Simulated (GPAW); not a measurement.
# 1T-GeClBr monolayer: work function by functional and basis

Wanted: work functions and dipole of 1T-GeClBr monolayer, with the cost of each level. Where a layer proves gapped, the work function hangs on where the smearing puts the Fermi level, and the band edges take its place.

Main program and level: GPAW 26.7.0; GPAW, PAW setups; layer in a repeated cell with vacuum, relaxation of atoms and in-plane cell, in the first sound run; inputs show where later runs differ.

### 1. The structure

The cell holds 3 atoms: 1 Br, 1 Ge and 1 Cl. Its edges and angles: a = 3.164 Å, b = 3.164 Å, c = 16.684 Å, α = 90.0°, β = 90.0°, γ = 120.0°. Vacuum lies along c.

### 2. Relaxing the atoms

The atoms are relaxed first, since the surface dipole, and with it the work function, follows the positions of the outer layers.

Contents of run.py:

```python
import json
import numpy as np
from ase import Atoms
from ase.filters import FrechetCellFilter
from ase.optimize import BFGS
from gpaw import GPAW, PW

slab = Atoms(
    ['Br', 'Ge', 'Cl'],
    positions=[
        [1.58182, 0.91326, 7.00000],
        [0.00000, 0.00000, 8.49445],
        [-0.00000, 1.82653, 9.68449]],
    cell=[[3.16364, 0.0, 0.0], [-1.58182, 2.73979, 0.0], [0.0, 0.0, 16.6845]],
    pbc=[True, True, True])

slab.calc = GPAW(mode=PW(600), xc='PBE', kpts={'size': (12, 12, 1), 'gamma': True},
                 occupations={'name': 'fermi-dirac', 'width': 0.05}, nbands='200%',
                 convergence={'density': 1e-05}, maxiter=200,
                 symmetry={'tolerance': 1e-3}, txt='slab.txt')
result = {}
# The in-plane cell is free; stress needs a cell that repeats along all three vectors
path = []
opt = BFGS(FrechetCellFilter(slab, mask=[1, 1, 0, 0, 0, 1]), maxstep=0.2)
opt.attach(lambda: path.append((slab.get_potential_energy(), slab.positions.tolist(), slab.get_forces().tolist())))
result['relaxed'] = bool(opt.run(fmax=0.02, steps=45))
result['path'] = path
result['cell'] = slab.cell.tolist()
print('in-plane lattice', slab.cell.cellpar().round(4)[[0, 1, 5]])
energy = slab.get_potential_energy()
fermi = slab.calc.get_fermi_level()
v = slab.calc.get_electrostatic_potential().mean((0, 1)) - fermi
n = slab.calc.get_pseudo_density().mean((0, 1))
L = slab.cell[2, 2]
z = np.arange(len(v)) * L / len(v)
low, high = slab.positions[:, 2].min(), slab.positions[:, 2].max()
below, above = np.interp([low - 4.8, high + 4.8], z, v)
slopes = [np.interp(x, z, np.gradient(v, z)) for x in (low - 4.8, high + 4.8)]
eps = np.array([[slab.calc.get_eigenvalues(k, s) for k in range(len(slab.calc.get_ibz_k_points()))]
                for s in range(slab.calc.get_number_of_spins())]) - fermi
top, bottom = eps[eps < 0].max(), eps[eps > 0].min()
dipole = slab.get_dipole_moment()[2]
print(f'energy {energy:.4f} eV, Fermi level {fermi:.4f} eV, dipole {dipole:.5f} e A')
print(f'potential 4.8 A off the faces, from the Fermi level: lower {below:.4f} eV, upper {above:.4f} eV')
print(f'slope of the potential there: lower {slopes[0]:.5f}, upper {slopes[1]:.5f} eV/A')
print(f'nearest levels on the mesh: {top:.4f} and {bottom:.4f} eV')
print('magnetic moment', round(slab.get_magnetic_moment(), 3))
result.update(energy=energy, fermi=fermi, dipole=dipole, below=below, above=above, slopes=slopes, edges=[top, bottom],
              z=z.tolist(), v=v.tolist(), n=n.tolist(), positions=slab.positions.tolist(),
              forces=slab.get_forces(apply_constraint=False).tolist(), moments=slab.get_magnetic_moments().tolist())
json.dump(result, open('result.json', 'w'))
```

On the command line:

```bash
$ OMP_NUM_THREADS=1 OPENBLAS_NUM_THREADS=1 python run.py
```

The program printed:

```text
Step          Energy          fmax
BFGS:    0       -4.305524        8.067428
BFGS:    1       -6.903656        5.403432
BFGS:    2       -9.244214        2.215882
BFGS:    3       -9.746027        0.967398
BFGS:    4       -9.836307        0.450920
BFGS:    5       -9.853078        0.478483
BFGS:    6       -9.868974        0.518231
BFGS:    7       -9.899441        0.525394
BFGS:    8       -9.936577        0.490901
BFGS:    9       -9.965990        0.327014
BFGS:   10       -9.975265        0.227687
BFGS:   11       -9.976826        0.177447
BFGS:   12       -9.977905        0.098215
BFGS:   13       -9.978577        0.030019
BFGS:   14       -9.978877        0.009432
in-plane lattice [  3.9923   3.9923 120.    ]
energy -9.9789 eV, Fermi level -2.4910 eV, dipole -0.02921 e A
potential 4.8 A off the faces, from the Fermi level: lower 5.5523 eV, upper 5.6460 eV
slope of the potential there: lower -0.02347, upper -0.02325 eV/A
nearest levels on the mesh: -1.2349 and 1.3069 eV
magnetic moment 0.0
```

The job ended after 7.5 min (1 thread of Intel Xeon Platinum 8488C (Sapphire Rapids), shared host; peak memory 0.4 GiB).

Numbers from this step:

```
dipole along the normal                    : -0.02921 e·Å
levels nearest the Fermi level on the mesh : -1.235, 1.307 eV from the Fermi level
```

Table of electrostatic potential energy of an electron (without an applied field's), less the Fermi level, planar mean by z:

z (Å), electrostatic potential energy of an electron (without an applied field's), less the Fermi level, planar mean (eV) and a bar from the least value:
```
        0        5.6 ##############################
        1        5.6 ##############################
        2        5.6 ##############################
        3        5.5 ##############################
        4        5.5 ##############################
        5        5.4 #############################
        6        2.5 ########################
        7       -9.2 
        8       -4.4 ##########
        9       -3.8 ###########
       10       -9.4 
       11        4.9 ############################
       12        5.7 ##############################
       13        5.7 ##############################
       14        5.7 ##############################
       15        5.6 ##############################
       16        5.6 ##############################
```

Table of pseudo valence density, planar mean by z:

| z (Å) | pseudo valence density, planar mean (e/Å³) |
| --- | --- |
| 3 | 1.2e-5 |
| 4 | 2.9e-4 |
| 5 | 0.00713 |
| 6 | 0.153 |
| 7 | 0.301 |
| 8 | 0.232 |
| 9 | 0.272 |
| 10 | 0.336 |
| 11 | 0.0533 |
| 12 | 0.00178 |
| 13 | 6.8e-5 |
| 14 | 2.7e-6 |

The relaxation lowered the energy of the cell by 5.67 eV (energies extrapolated to zero smearing; the optimiser's log prints free energies). The largest force left on a free atom is 0.0037 eV/Å.

### 3. Plane waves, PBE

With the geometry fixed, the planar mean of the potential gives the vacuum level on each side.

This step: GPAW, PAW setups; slab in vacuum (GPAW 26.7.0).

The cell differs from the one that the last finished run ended in (c 16.684 → 17.076 Å).

run.py: that of step 2 with these lines changed.

```diff
@@ -3,4 +3,2 @@
 from ase import Atoms
-from ase.filters import FrechetCellFilter
-from ase.optimize import BFGS
 from gpaw import GPAW, PW
@@ -10,21 +8,14 @@
     positions=[
-        [1.58182, 0.91326, 7.00000],
-        [0.00000, 0.00000, 8.49445],
-        [-0.00000, 1.82653, 9.68449]],
-    cell=[[3.16364, 0.0, 0.0], [-1.58182, 2.73979, 0.0], [0.0, 0.0, 16.6845]],
-    pbc=[True, True, True])
+        [1.99614, 1.15247, 7.00000],
+        [0.00000, -0.00000, 8.64695],
+        [0.00000, 2.30495, 10.07576]],
+    cell=[[3.99229, -0.0, 0.0], [-1.99614, 3.45742, 0.0], [0.0, 0.0, 17.0758]],
+    pbc=[True, True, False])
 
-slab.calc = GPAW(mode=PW(600), xc='PBE', kpts={'size': (12, 12, 1), 'gamma': True},
+slab.calc = GPAW(mode=PW(400), xc='PBE', kpts={'size': (12, 12, 1), 'gamma': True},
                  occupations={'name': 'fermi-dirac', 'width': 0.05}, nbands='200%',
                  convergence={'density': 1e-05}, maxiter=200,
+                 poissonsolver={'dipolelayer': 'xy'},
                  symmetry={'tolerance': 1e-3}, txt='slab.txt')
 result = {}
-# The in-plane cell is free; stress needs a cell that repeats along all three vectors
-path = []
-opt = BFGS(FrechetCellFilter(slab, mask=[1, 1, 0, 0, 0, 1]), maxstep=0.2)
-opt.attach(lambda: path.append((slab.get_potential_energy(), slab.positions.tolist(), slab.get_forces().tolist())))
-result['relaxed'] = bool(opt.run(fmax=0.02, steps=45))
-result['path'] = path
-result['cell'] = slab.cell.tolist()
-print('in-plane lattice', slab.cell.cellpar().round(4)[[0, 1, 5]])
 energy = slab.get_potential_energy()
```

The program printed:

```text
energy -9.9439 eV, Fermi level -2.1977 eV, dipole -0.02119 e A
potential 4.8 A off the faces, from the Fermi level: lower 5.0933 eV, upper 5.3777 eV
slope of the potential there: lower -0.00015, upper 0.00011 eV/A
nearest levels on the mesh: -1.6010 and 0.9413 eV
magnetic moment 0.0
```

Run time: 15 s. Hardware: 1 thread; peak memory 0.21 GiB.

This step gave:

```
dipole along the normal                    : -0.02119 e·Å
levels nearest the Fermi level on the mesh : -1.601, 0.9413 eV from the Fermi level
upper work function                        : 5.378 eV
lower work function                        : 5.093 eV
upper ionisation energy                    : 6.979 eV
```

Table of electrostatic potential energy of an electron (without an applied field's), less the Fermi level, planar mean by z:

| z (Å) | electrostatic potential energy of an electron (without an applied field's), less the Fermi level, planar mean (eV) |
| --- | --- |
| 0.0 | 5.24 |
| 0.5 | 5.09 |
| 1.0 | 5.09 |
| 1.5 | 5.09 |
| 2.0 | 5.09 |
| 2.5 | 5.09 |
| 3.0 | 5.09 |
| 3.5 | 5.09 |
| 4.0 | 5.09 |
| 4.5 | 5.08 |
| 5.0 | 5.02 |
| 5.5 | 4.74 |
| 6.0 | 3.38 |
| 6.5 | -2.48 |
| 7.0 | -10.7 |
| 7.5 | -4.35 |
| 8.0 | -2.68 |
| 8.5 | -9.87 |
| 9.0 | -6.74 |
| 9.5 | -3.09 |
| 10.0 | -10.5 |
| 10.5 | -2.25 |
| 11.0 | 3.86 |
| 11.5 | 5.09 |
| 12.0 | 5.32 |
| 12.5 | 5.37 |
| 13.0 | 5.38 |
| 13.5 | 5.38 |
| 14.0 | 5.38 |
| 14.5 | 5.38 |
| 15.0 | 5.38 |
| 15.5 | 5.38 |
| 16.0 | 5.38 |
| 16.5 | 5.38 |

Pseudo valence density, planar mean against z:

z (Å), pseudo valence density, planar mean (e/Å³) and a bar from the least value:
```
     0.00      0.000 
     0.43      0.000 
     0.85      0.000 
     1.28      0.000 
     1.92      0.000 
     2.35      0.000 
     2.77      0.000 
     3.20      0.000 
     3.63      0.000 
     4.06      0.000 
     4.48      0.001 
     4.91      0.003 
     5.55      0.023 ##
     5.98      0.086 #######
     6.40      0.237 ####################
     6.83      0.286 ########################
     7.26      0.314 ##########################
     7.68      0.281 #######################
     8.11      0.241 ####################
     8.75      0.042 ####
     9.18      0.275 #######################
     9.61      0.361 ##############################
    10.03      0.335 ############################
    10.46      0.323 ###########################
    10.89      0.132 ###########
    11.31      0.033 ###
    11.95      0.004 
    12.38      0.001 
    12.81      0.000 
    13.23      0.000 
    13.66      0.000 
    14.09      0.000 
    14.51      0.000 
    14.94      0.000 
    15.58      0.000 
    16.01      0.000 
    16.44      0.000 
    16.86      0.000
```

The layer is gapped, so the Fermi level lies somewhere inside the gap, set by smearing and numerics, and these work functions are no property of the material; the band edges below the vacuum level are. The potential is flat to 1.5e-4 eV/Å where it is read, so the vacuum is wide enough.

### 4. Self-consistent run: xc = "revPBE"

The same geometry under revPBE, to see how far the functional moves the levels against the vacuum.

run.py: that of step 3 with these lines changed.

```diff
@@ -14,3 +14,3 @@
 
-slab.calc = GPAW(mode=PW(400), xc='PBE', kpts={'size': (12, 12, 1), 'gamma': True},
+slab.calc = GPAW(mode=PW(400), xc='revPBE', kpts={'size': (12, 12, 1), 'gamma': True},
                  occupations={'name': 'fermi-dirac', 'width': 0.05}, nbands='200%',
```

The program printed:

```text
energy -9.2595 eV, Fermi level -2.0427 eV, dipole -0.02111 e A
potential 4.8 A off the faces, from the Fermi level: lower 4.9365 eV, upper 5.2198 eV
slope of the potential there: lower -0.00016, upper 0.00011 eV/A
nearest levels on the mesh: -1.6598 and 0.9517 eV
magnetic moment 0.0
```

Wall time 16 s (1 thread); peak memory 0.21 GiB.

Numbers from this step:

| Item | Value |
| --- | --- |
| dipole along the normal | -0.02111 e·Å |
| levels nearest the Fermi level on the mesh | -1.660, 0.9517 eV from the Fermi level |
| upper work function | 5.220 eV |
| lower work function | 4.937 eV |
| upper ionisation energy | 6.880 eV |

Electrostatic potential energy of an electron (without an applied field's), less the Fermi level, planar mean against z:

z (Å), electrostatic potential energy of an electron (without an applied field's), less the Fermi level, planar mean (eV) and a bar from the least value:
```
        0        5.1 ##############################
        1        4.9 #############################
        2        4.9 #############################
        3        4.9 #############################
        4        4.9 #############################
        5        4.9 #############################
        6        3.2 ##########################
        7      -10.8 
        8       -2.8 ###############
        9       -6.9 #######
       10      -10.6 
       11        3.7 ###########################
       12        5.2 ##############################
       13        5.2 ##############################
       14        5.2 ##############################
       15        5.2 ##############################
       16        5.2 ##############################
```

The pseudo valence density, planar mean by z:

| z (Å) | pseudo valence density, planar mean (e/Å³) |
| --- | --- |
| 0.00 | 5.5e-7 |
| 0.64 | 0 |
| 1.07 | 0 |
| 1.71 | 0 |
| 2.35 | 2.0e-6 |
| 2.99 | 5.8e-6 |
| 3.42 | 2.5e-5 |
| 4.06 | 2.0e-4 |
| 4.70 | 0.00146 |
| 5.34 | 0.0114 |
| 5.76 | 0.0449 |
| 6.40 | 0.238 |
| 7.04 | 0.282 |
| 7.47 | 0.320 |
| 8.11 | 0.241 |
| 8.75 | 0.0423 |
| 9.39 | 0.309 |
| 9.82 | 0.380 |
| 10.46 | 0.323 |
| 11.10 | 0.0675 |
| 11.53 | 0.0159 |
| 12.17 | 0.00182 |
| 12.81 | 2.3e-4 |
| 13.45 | 2.5e-5 |
| 13.87 | 4.5e-6 |
| 14.51 | 3.2e-6 |
| 15.15 | -1.6e-6 |
| 15.80 | 1.4e-6 |
| 16.22 | 1.1e-6 |
| 16.86 | -6.6e-7 |

Force by atom:

| atom | x (eV/Å) | y (eV/Å) | z (eV/Å) | size |
| --- | --- | --- | --- | --- |
| Br1 | 0.000 | 0.000 | -0.127 | 0.127 |
| Ge2 | 0.000 | 0.000 | 0.006 | 0.006 |
| Cl3 | 0.000 | 0.000 | 0.121 | 0.121 |

The highest filled level lies 1.66 eV under the Fermi level, so the ionisation energy from the upper face is 5.220 + 1.66 = 6.880 eV, against 6.979 eV in the base run.

### 5. Self-consistent run: xc = "vdW-DF2"

The same geometry under vdW-DF2, to see how far the functional moves the levels against the vacuum (the van der Waals functionals take revPBE setups).

run.py: that of step 4 with these lines changed.

```diff
@@ -14,3 +14,3 @@
 
-slab.calc = GPAW(mode=PW(400), xc='revPBE', kpts={'size': (12, 12, 1), 'gamma': True},
+slab.calc = GPAW(mode=PW(400), xc='vdW-DF2', kpts={'size': (12, 12, 1), 'gamma': True},
                  occupations={'name': 'fermi-dirac', 'width': 0.05}, nbands='200%',
```

The program printed:

```text
energy -170.1641 eV, Fermi level -2.6197 eV, dipole -0.02213 e A
potential 4.8 A off the faces, from the Fermi level: lower 5.6068 eV, upper 5.9035 eV
slope of the potential there: lower -0.00037, upper 0.00023 eV/A
nearest levels on the mesh: -1.5453 and 0.9623 eV
magnetic moment 0.0
```

Elapsed: 25 s, on 1 thread; peak memory 0.38 GiB.

Numbers from this step:

```yaml
dipole_along_the_normal: -0.02213 e·Å
levels_nearest_the_fermi_level_on_the_mesh: -1.545, 0.9623 eV from the Fermi level
upper_work_function: 5.904 eV
lower_work_function: 5.607 eV
upper_ionisation_energy: 7.449 eV
```

The highest filled level lies 1.55 eV under the Fermi level, so the ionisation energy from the upper face is 5.904 + 1.55 = 7.449 eV, against 6.979 eV in the base run.

### 6. Self-consistent run: xc = "RPBE"

The same geometry under RPBE, to see how far the functional moves the levels against the vacuum.

run.py: that of step 5 with these lines changed.

```diff
@@ -14,3 +14,3 @@
 
-slab.calc = GPAW(mode=PW(400), xc='vdW-DF2', kpts={'size': (12, 12, 1), 'gamma': True},
+slab.calc = GPAW(mode=PW(400), xc='RPBE', kpts={'size': (12, 12, 1), 'gamma': True},
                  occupations={'name': 'fermi-dirac', 'width': 0.05}, nbands='200%',
```

The program printed:

```text
energy -9.2049 eV, Fermi level -2.0321 eV, dipole -0.02121 e A
potential 4.8 A off the faces, from the Fermi level: lower 4.9361 eV, upper 5.2206 eV
slope of the potential there: lower -0.00016, upper 0.00011 eV/A
nearest levels on the mesh: -1.6641 and 0.9653 eV
magnetic moment 0.0
```

Wall time 15 s (1 thread); peak memory 0.21 GiB.

This step gave:

```yaml
dipole_along_the_normal: -0.02121 e·Å
levels_nearest_the_fermi_level_on_the_mesh: -1.664, 0.9653 eV from the Fermi level
upper_work_function: 5.221 eV
lower_work_function: 4.936 eV
upper_ionisation_energy: 6.885 eV
```

Table of electrostatic potential energy of an electron (without an applied field's), less the Fermi level, planar mean by z:

| z (Å) | electrostatic potential energy of an electron (without an applied field's), less the Fermi level, planar mean (eV) |
| --- | --- |
| 0.0 | 5.08 |
| 0.5 | 4.94 |
| 1.0 | 4.94 |
| 1.5 | 4.94 |
| 2.0 | 4.94 |
| 2.5 | 4.94 |
| 3.0 | 4.94 |
| 3.5 | 4.94 |
| 4.0 | 4.93 |
| 4.5 | 4.92 |
| 5.0 | 4.86 |
| 5.5 | 4.58 |
| 6.0 | 3.22 |
| 6.5 | -2.64 |
| 7.0 | -10.9 |
| 7.5 | -4.53 |
| 8.0 | -2.88 |
| 8.5 | -10.1 |
| 9.0 | -6.95 |
| 9.5 | -3.28 |
| 10.0 | -10.6 |
| 10.5 | -2.42 |
| 11.0 | 3.70 |
| 11.5 | 4.93 |
| 12.0 | 5.16 |
| 12.5 | 5.21 |
| 13.0 | 5.22 |
| 13.5 | 5.22 |
| 14.0 | 5.22 |
| 14.5 | 5.22 |
| 15.0 | 5.22 |
| 15.5 | 5.22 |
| 16.0 | 5.22 |
| 16.5 | 5.22 |

The highest filled level lies 1.66 eV under the Fermi level, so the ionisation energy from the upper face is 5.221 + 1.66 = 6.885 eV, against 6.979 eV in the base run.

### 7. Self-consistent run: xc = "LDA"

The same geometry under LDA, to see how far the functional moves the levels against the vacuum.

run.py: that of step 6 with these lines changed.

```diff
@@ -14,3 +14,3 @@
 
-slab.calc = GPAW(mode=PW(400), xc='RPBE', kpts={'size': (12, 12, 1), 'gamma': True},
+slab.calc = GPAW(mode=PW(400), xc='LDA', kpts={'size': (12, 12, 1), 'gamma': True},
                  occupations={'name': 'fermi-dirac', 'width': 0.05}, nbands='200%',
```

The program printed:

```text
energy -11.3119 eV, Fermi level -2.5960 eV, dipole -0.02032 e A
potential 4.8 A off the faces, from the Fermi level: lower 5.4798 eV, upper 5.7529 eV
slope of the potential there: lower -0.00015, upper 0.00010 eV/A
nearest levels on the mesh: -1.4645 and 0.9312 eV
magnetic moment 0.0
```

The job ended after 14 s (1 thread; peak memory 0.21 GiB).

This step gave:

- dipole along the normal: -0.02032 e·Å
- levels nearest the Fermi level on the mesh: -1.464, 0.9312 eV from the Fermi level
- upper work function: 5.753 eV
- lower work function: 5.480 eV
- upper ionisation energy: 7.217 eV

Table of electrostatic potential energy of an electron (without an applied field's), less the Fermi level, planar mean by z:

z (Å), electrostatic potential energy of an electron (without an applied field's), less the Fermi level, planar mean (eV) and a bar from the least value:
```
        0        5.6 ##############################
        1        5.5 #############################
        2        5.5 #############################
        3        5.5 #############################
        4        5.5 #############################
        5        5.4 #############################
        6        3.8 ##########################
        7      -10.2 
        8       -2.2 ###############
        9       -6.2 #######
       10      -10.1 
       11        4.2 ###########################
       12        5.7 ##############################
       13        5.8 ##############################
       14        5.8 ##############################
       15        5.8 ##############################
       16        5.8 ##############################
```

The highest filled level lies 1.46 eV under the Fermi level, so the ionisation energy from the upper face is 5.753 + 1.46 = 7.217 eV, against 6.979 eV in the base run.

(Part 1 of 2 ends here.)

[Logs are printed without paths, hosts, clocks, repeated set-up lines and the standing remarks that a program may print on its own settings, such as how far it seeks lower states.]

[Hosts, paths, dates, database ids (printed as entryN), source tags and the programs' standing remarks are cut or masked in the printed files.]
